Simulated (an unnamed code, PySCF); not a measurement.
C2H2, SMILES `[C]=C` (excited triplet) (charge 0, multiplicity 3). This triplet is an excited state, 2.06 eV above the relaxed singlet at the level B3LYP-D3(BJ)/def2-TZVP (PySCF).

All values below come from frozen-core fic-MRCISD+Q@CASSCF(2e,2o)/cc-pVTZ // B3LYP-D3(BJ)/def2-TZVP in the unnamed code.

Input for the unnamed code:
```yaml
crystal:
  periodic: [false, false, false]
  atoms:
    - { symbol: C, position_ang: [1.25351, -0.168494, -0.016525] }
    - { symbol: C, position_ang: [-0.043726, 0.005877, 0.000567] }
    - { symbol: H, position_ang: [-0.480418, 1.005709, 0.024485] }
    - { symbol: H, position_ang: [-0.729367, -0.843093, -0.008527] }
basis:
  gaussian: { orbitals: cc-pVTZ }
correlation:
  method: fic_mrcisd_q
  active_space: { window: { electrons: 2, orbitals: 2 } }
magnetization:
  spin_polarized: false
  initial_magnetization: 2
```

Output:

```
Functional definition: HF
501 factors; integrals over basis functions are off by at most 9.6e-4 eV
mean field evaluation 1: about -2086.1943 eV, gradient 1.8e1 eV
mean field evaluation 2: about -2086.1977 eV, gradient 1.8e1 eV
mean field evaluation 4: about -2088.1141 eV, gradient 4.0e0 eV
mean field evaluation 8: about -2088.2339 eV, gradient 1.7e-1 eV
mean field evaluation 16: about -2087.6586 eV, gradient 7.2e-2 eV
mean field -2088.23417804 eV, -76.7411905869 hartree, gradient 4.0e-6 eV, S^2 2.000000; 5 other end points of the search recorded, 0 dependent functions left out
reference -2088.23417804 eV, -76.7411905869 hartree; 8, 6 occupied and 80, 82 virtual orbitals, 501 factors
state -2088.23417804 eV, -76.7411905869 hartree
contracted CI cycle   1: correlation 0.00000000 eV, 0.0000000000 hartree, residual 2.71e1 eV
contracted CI cycle   2: correlation -7.07244211 eV, -0.2599074537 hartree, residual 4.02e0 eV
contracted CI cycle   3: correlation -7.28311686 eV, -0.2676496081 hartree, residual 1.17e0 eV
contracted CI cycle   4: correlation -7.30294411 eV, -0.2683782459 hartree, residual 3.95e-1 eV
contracted CI cycle   5: correlation -7.30534232 eV, -0.2684663786 hartree, residual 1.42e-1 eV
contracted CI cycle   6: correlation -7.30559269 eV, -0.2684755794 hartree, residual 4.09e-2 eV
contracted CI cycle   7: correlation -7.30561620 eV, -0.2684764434 hartree, residual 1.35e-2 eV
contracted CI cycle   8: correlation -7.30561897 eV, -0.2684765453 hartree, residual 4.82e-3 eV
contracted CI cycle   9: correlation -7.30561937 eV, -0.2684765599 hartree, residual 1.82e-3 eV
contracted CI cycle  10: correlation -7.30561941 eV, -0.2684765615 hartree, residual 5.42e-4 eV
contracted CI cycle  11: correlation -7.30561942 eV, -0.2684765616 hartree, residual 1.65e-4 eV
state -2088.23417804 eV, -76.7411905869 hartree; corrected -2096.33741408 eV, -77.0389790189 hartree
state -2087.65857705 eV, -76.7200376408 hartree
contracted CI cycle   1: correlation 0.00000000 eV, 0.0000000000 hartree, residual 2.71e1 eV
contracted CI cycle   2: correlation -6.91522620 eV, -0.2541298755 hartree, residual 3.41e0 eV
contracted CI cycle   3: correlation -7.05687845 eV, -0.2593354999 hartree, residual 9.14e-1 eV
contracted CI cycle   4: correlation -7.06815357 eV, -0.2597498528 hartree, residual 2.90e-1 eV
contracted CI cycle   5: correlation -7.06939192 eV, -0.2597953612 hartree, residual 9.39e-2 eV
contracted CI cycle   6: correlation -7.06950758 eV, -0.2597996116 hartree, residual 2.90e-2 eV
contracted CI cycle   7: correlation -7.06951904 eV, -0.2598000329 hartree, residual 9.27e-3 eV
contracted CI cycle   8: correlation -7.06952033 eV, -0.2598000803 hartree, residual 3.21e-3 eV
contracted CI cycle   9: correlation -7.06952047 eV, -0.2598000854 hartree, residual 8.94e-4 eV
contracted CI cycle  10: correlation -7.06952048 eV, -0.2598000858 hartree, residual 2.57e-4 eV
state -2087.65857705 eV, -76.7200376408 hartree; corrected -2095.40237555 eV, -77.0046169867 hartree
state -2088.23417804 eV, -76.7411905869 hartree; corrected -2096.33741408 eV, -77.0389790189 hartree
Total energy: -2096.33741408 eV, -77.0389790189 hartree
```
